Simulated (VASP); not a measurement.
# BiClO: input slips in a band-gap run and what they do, part 2 of 2

Some runs for the gap of BiClO get a fault in the input on purpose. Which of them show, and how? The starting structure is a measured crystal structure from the Crystallography Open Database. Cell and atoms stay as given unless a step says otherwise.

VASP 6.6.1.

Results so far: reference 2.477 eV; a k mesh far too coarse and no band path 3.369 eV.

**5. Bands with a cutoff far too low**

Level of this step: LDA; plane waves and PAW (Bi_d, Cl, O) (VASP).

A slip made on purpose: a cutoff far too low. Against step 2 the input has ENCUT = 180 (also changed: NELM).

INCAR reads:

```
SYSTEM = BiClO
PREC = Accurate
ENCUT = 180
EDIFF = 1E-06
NELM = 60
ISMEAR = 0
SIGMA = 0.03
LREAL = .FALSE.
ALGO = Normal
GGA = CA
NBANDS = 44
LORBIT = 11
LWAVE = .FALSE.
LCHARG = .FALSE.
KPAR = 4
```

POSCAR reads:

```
BiClO
1.0
    3.8855100000      0.0000000000      0.0000000000
    0.0000000000      3.8855100000      0.0000000000
    0.0000000000      0.0000000000      7.3489000000
Bi Cl O
2 2 2
Direct
    0.0000000000      0.5000000000      0.6709600000
    0.5000000000      0.0000000000      0.3290400000
    0.5000000000      0.0000000000      0.8528000000
    0.0000000000      0.5000000000      0.1472000000
    0.5000000000      0.5000000000      0.5000000000
    0.0000000000      0.0000000000      0.5000000000
```

KPOINTS reads:

```
Automatic mesh
0
Gamma
6 6 4
0 0 0
```

KPOINTS_OPT reads:

```
Line mode
8
Line-mode
Reciprocal
  0.00000000   0.00000000   0.00000000 GAMMA
  0.00000000   0.50000000   0.00000000 X

  0.00000000   0.50000000   0.00000000 X
  0.50000000   0.50000000   0.00000000 M

  0.50000000   0.50000000   0.00000000 M
  0.00000000   0.00000000   0.00000000 GAMMA

  0.00000000   0.00000000   0.00000000 GAMMA
  0.00000000   0.00000000   0.50000000 Z

  0.00000000   0.00000000   0.50000000 Z
  0.00000000   0.50000000   0.50000000 R

  0.00000000   0.50000000   0.50000000 R
  0.50000000   0.50000000   0.50000000 A

  0.50000000   0.50000000   0.50000000 A
  0.00000000   0.00000000   0.50000000 Z

  0.00000000   0.50000000   0.00000000 X
  0.00000000   0.50000000   0.50000000 R

  0.50000000   0.50000000   0.00000000 M
  0.50000000   0.50000000   0.50000000 A
```

Potentials, in the order of the species: Bi_d, Cl and O (LDA family, release 64).

Launch:

```
$ mpirun -np 4 vasp_std
```

Output:

```text
[... set-up lines as in an earlier step ...]
 entering main loop
       N       E                     dE             d eps       ncg     rms          rms(c)
DAV:   1     0.318981522513E+03    0.31898E+03   -0.16234E+04  2912   0.625E+02
DAV:   2    -0.125461043533E+02   -0.33153E+03   -0.31967E+03  2964   0.235E+02
DAV:   3    -0.347815007784E+02   -0.22235E+02   -0.22046E+02  3140   0.691E+01
DAV:   4    -0.350666530757E+02   -0.28515E+00   -0.28490E+00  3048   0.836E+00
[...]
DAV:  11    -0.324005235537E+02    0.47451E-05   -0.13523E-04  3224   0.888E-02    0.209E-02
DAV:  12    -0.324005229978E+02    0.55593E-06   -0.27618E-05  3088   0.384E-02    0.478E-03
DAV:  13    -0.324005225311E+02    0.46667E-06   -0.17524E-06  2144   0.119E-02
   1 F= -.32400523E+02 E0= -.32400523E+02  d E =-.492814E-11
 Start KPOINTS_OPT (optional k-point list driver)
k-point batch [1-30\72]
       N       E                     dE             ncg
DAV:   1    -0.105682777966E+04   -0.18059E+05     2916
DAV:   2    -0.110188504450E+05   -0.99620E+04     2988
DAV:   3    -0.116988717551E+05   -0.68002E+03     3084
DAV:   4    -0.117073198863E+05   -0.84481E+01     3060
DAV:   5    -0.117074446276E+05   -0.12474E+00     3080
DAV:   6    -0.117074475182E+05   -0.28905E-02     3092
DAV:   7    -0.117074476015E+05   -0.83342E-04     3076
DAV:   8    -0.117074476040E+05   -0.25258E-05     2608
DAV:   9    -0.117074476042E+05   -0.19427E-06     1976
[...]
k-point batch [61-72\72]
       N       E                     dE             ncg
DAV:   1     0.154763590547E+05   -0.13545E+05     1168
DAV:   2     0.115095931951E+05   -0.39668E+04     1176
DAV:   3     0.112481705653E+05   -0.26142E+03     1268
DAV:   4     0.112449937261E+05   -0.31768E+01     1224
DAV:   5     0.112449428009E+05   -0.50925E-01     1260
DAV:   6     0.112449415434E+05   -0.12575E-02     1248
DAV:   7     0.112449415054E+05   -0.37997E-04     1248
DAV:   8     0.112449415042E+05   -0.12050E-05     1056
DAV:   9     0.112449415041E+05   -0.76328E-07      776
```

It took 11 s on 4 MPI ranks of AMD EPYC 9R45, shared host; peak memory 0.57 GiB; 41 s of CPU time.

OUTCAR, selected parts (step 5):

```text
  Total      -88.8536622    -88.8536622    -88.7726964      0.0000000      0.0000000      0.0000000
  in kB    -1283.1207102  -1283.1207102  -1281.9514968      0.0000000      0.0000000      0.0000000
  external PRESSURE =   -1282.7309724 kB  Pullay stress =       0.0000000 kB

 POSITION                                       TOTAL-FORCE (eV/Angst)
 -----------------------------------------------------------------------------------
      0.00000      1.94276      4.93082        -0.000000      0.000000     -0.361357
      1.94276      0.00000      2.41808        -0.000000      0.000000      0.361357
      1.94276      0.00000      6.26714        -0.000000      0.000000     -0.240127
      0.00000      1.94276      1.08176         0.000000      0.000000      0.240127
      1.94276      1.94276      3.67445         0.000000      0.000000      0.000000
      0.00000      0.00000      3.67445        -0.000000      0.000000      0.000000
 -----------------------------------------------------------------------------------
    total drift:                                0.000000      0.000000      0.000000

  FREE ENERGIE OF THE ION-ELECTRON SYSTEM (eV)
  ---------------------------------------------------
  free  energy   TOTEN  =       -32.4005225311 eV

  energy  without entropy=      -32.4005225311  energy(sigma->0) =      -32.40052253

[... 1 part as in an earlier step ...]

[... 2 further parts left out ...]
[key lines of the parts left out:]
E-fermi :   4.7015
```

With a cutoff far too low the gap is 2.256 eV, -0.221 eV from the reference.

**6. Bands with a hybrid's name typed into the meta-GGA tag**

A slip made on purpose: a hybrid's name typed into the meta-GGA tag. Against step 2 the input has METAGGA = HSE06 and no GGA (also changed: NELM).

INCAR reads:

```
SYSTEM = BiClO
PREC = Accurate
ENCUT = 460
EDIFF = 1E-06
NELM = 60
ISMEAR = 0
SIGMA = 0.03
LREAL = .FALSE.
ALGO = Normal
NBANDS = 44
LORBIT = 11
LWAVE = .FALSE.
LCHARG = .FALSE.
KPAR = 4
METAGGA = HSE06
```

POSCAR is that of step 5.

KPOINTS is that of step 5.

KPOINTS_OPT is that of step 5.

Launch:

```
$ mpirun -np 4 vasp_std
```

Output:

```text
[banner, memory and clock lines left out]
[...]
|                                                                             |
|     EEEEEEE  RRRRRR   RRRRRR   OOOOOOO  RRRRRR      ###     ###     ###     |
|     E        R     R  R     R  O     O  R     R     ###     ###     ###     |
|     E        R     R  R     R  O     O  R     R     ###     ###     ###     |
|     EEEEE    RRRRRR   RRRRRR   O     O  RRRRRR       #       #       #      |
|     E        R   R    R   R    O     O  R   R                               |
|     E        R    R   R    R   O     O  R    R      ###     ###     ###     |
|     EEEEEEE  R     R  R     R  OOOOOOO  R     R     ###     ###     ###     |
|                                                                             |
|     Error: One of the selected functionals does not exist.                  |
|                                                                             |
|       ---->  I REFUSE TO CONTINUE WITH THIS SICK JOB ... BYE!!! <----       |
|                                                                             |

1
1
1
1

[... 1 part as in an earlier step ...]
```

Wall time 4.6 s (4 MPI ranks).

VASP stopped with this message: “Error: One of the selected functionals does not exist”.

**7. All runs side by side**

```tsv
run	ended	gap (eV)	change (eV)	core minutes
reference	converged	2.477	-	2.8
a fixed density without a density file	stopped by VASP	-	-	0.253
a k mesh far too coarse and no band path	converged	3.369	0.892	0.0933
a cutoff far too low	converged	2.256	-0.221	0.72
a hybrid's name typed into the meta-GGA tag	stopped by VASP	-	-	0.307
```

Core minutes are wall time times ranks of the run shown, on a shared host.

**8. What came out**

| Property | Result |
| --- | --- |
| reference gap | 2.477 eV |
| gap with a k mesh far too coarse and no band path | 3.369 eV |
| gap with a cutoff far too low | 2.256 eV |
| run with a fixed density without a density file | stopped by VASP |
| run with a hybrid's name typed into the meta-GGA tag | stopped by VASP |

**Reading.** VASP stopped by itself in the runs with a fixed density without a density file and a hybrid's name typed into the meta-GGA tag. Finished, but with signs in the output that stand out against the reference: a k mesh far too coarse and no band path, with the gap changed by +0.89 eV (signs: a stress of up to 23.3 GPa and forces of up to 1.42 eV/Å); a cutoff far too low, with the gap changed by -0.22 eV (signs: a stress of up to 128.3 GPa and forces of up to 0.36 eV/Å). Further runs on this material are not shown.

[Lines on the potential files, build, host, timing and source positions are cut from VASP's logs without a mark.]

[Logs are printed without paths, hosts, clocks, repeated set-up lines and the standing remarks that a program may print on its own settings, such as how far it seeks lower states.]

[Hosts, paths, dates, database ids (printed as entryN), source tags and the programs' standing remarks are cut or masked in the printed files.]
